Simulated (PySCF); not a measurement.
C2H6O2Si2, SMILES C1=CO[SiH2][SiH2]O1.

Geometry: B3LYP-D3(BJ)/def2-SVP. The structure was generated by enumeration, and PubChem lists no compound with its InChIKey, so it may never have been made.

Calculation: PySCF with CAM-B3LYP/def2-TZVP.

Symmetry labels are those of the subgroup C2 that the program uses (full group C2).

Computed valence orbital energies around the gap with their symmetry:
| orbital | symmetry | energy (eV) |
|---|---|---|
| HOMO−7 | B | -13.22 |
| HOMO−6 | A | -12.68 |
| HOMO−5 | B | -11.82 |
| HOMO−4 | A | -11.72 |
| HOMO−3 | B | -11.45 |
| HOMO−2 | A | -10.74 |
| HOMO−1 | A | -8.99 |
| HOMO | B | -7.60 |
| LUMO | A | 0.18 |
| LUMO+1 | B | 1.23 |
| LUMO+2 | B | 1.81 |
| LUMO+3 | A | 1.82 |
